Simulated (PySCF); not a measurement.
Homolysis of single bonds, series SiH2Cl-X. All species are isolated molecules in the gas phase. One relaxed conformer stands for each flexible species; it need not be the lowest. Strings in code marks are SMILES.

Method: PySCF with B3LYP-D3(BJ)/def2-TZVP. B3LYP has the VWN-RPA correlation part, as in Gaussian. 

| species | dipole moment (D) | highest occupied spin orbital (eV) |
|---|---|---|
| radical fragment (`[Cl]`) | 0.00 | -9.27 |
| radical fragment (`[F]`) | 0.00 | -12.17 |
| radical fragment (`F[SiH2]`) | 1.26 | -6.29 |
| whole molecule (`[SiH2](Br)Cl`) | 1.18 | – |
| radical fragment (`[SiH2]Br`) | 1.18 | -6.29 |
| whole molecule (`Cl[SiH2]I`) | 1.04 | – |
| whole molecule (`O[SiH2]Cl` (H–O–Si–Cl torsion 60°)) | – | – |
| radical fragment (`[SiH2][SiH3]`) | 0.05 | -5.95 |
| radical fragment (`[SiH2]S`) | – | -5.79 |
| radical fragment (`[CH]=C`) | 0.71 | -6.60 |
| whole molecule (`C#C[SiH2]Cl`) | 1.61 | – |
| radical fragment (`C#C[SiH2]`) | 0.46 | -5.92 |
